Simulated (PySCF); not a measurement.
Gas-phase reaction: 2 InBr₃ + H₂O₂ → 2 InH + 2 O + 3 Br₂

Method: PySCF energies plus ideal-gas RRHO corrections (1 bar). S°(298 K) at PBE0/def2-TZVP differs from the NASA 1993 table for H₂O₂ (-8 J/mol/K); whether the harmonic model or the table's entry is off was not settled. † marks an energy on the PBE0/def2-TZVP geometry and frequencies; other levels use their own. MP2 and CCSD(T) freeze the core. Open shells (unrestricted): O (multiplicity 3, electronic degeneracy 9); the rest are closed-shell singlets. Spin-orbit splitting is ignored; it lowers the true energy and changes the entropy of O. In: scalar-relativistic def2 core potential, no spin-orbit coupling. Br: all electrons, no relativistic terms. No R ln 2 is added for the mirror-image form of H₂O₂. InH: computed as isolated molecules; such fragments, hydroxides, amides, oligomers or adducts are transient or little studied in the gas. MP2 isn't extrapolated to the basis-set limit; its ΔH°(298 K) is 1742.2 kJ in def2-SVP and 1744.1 kJ in def2-TZVPP. CCSD(T) isn't extrapolated to the basis-set limit; its ΔH°(298 K) is 1604.3 kJ in def2-SVP and 1633.2 kJ in def2-TZVPP. The harmonic model lacks anharmonicity and excited electronic states, which grow with temperature; levels with a mode under 35 cm⁻¹ are left out. Internal rotation in H₂O₂ is treated as a harmonic vibration of one conformer, which makes the entropy rough. Soft modes under 120 cm⁻¹ make the harmonic entropy rough for InBr₃.

| level | ΔE electronic, kJ | ΔH°(298 K), kJ | ΔS°(298 K), J/K | ΔG°(1000 K), kJ |
|---|---|---|---|---|
| BLYP/def2-TZVP† | 1580 | 1529 | 497 | 1031 |
| CCSD(T)/def2-TZVPP† | 1684 | 1633 | 497 | 1135 |
| M06-2X/def2-TZVP† | 1763 | 1712 | 497 | 1214 |
| MP2/def2-TZVPP† | 1795 | 1744 | 497 | 1246 |
| PBE/def2-SVP | 1705 | 1657 | 494 | 1163 |
| PBE0/def2-QZVP† | 1688 | 1637 | 497 | 1139 |
| PBE0/def2-SVP† | 1690 | 1639 | 497 | 1141 |
| r2SCAN/def2-TZVP† | 1737 | 1686 | 497 | 1188 |
| LDA/def2-TZVP† | 1951 | 1900 | 497 | 1402 |
| ωB97X-V/def2-TZVP† | 1729 | 1678 | 497 | 1180 |
ΔH° is lowest at BLYP/def2-TZVP† and highest at LDA/def2-TZVP†. No reference value is set beside these.
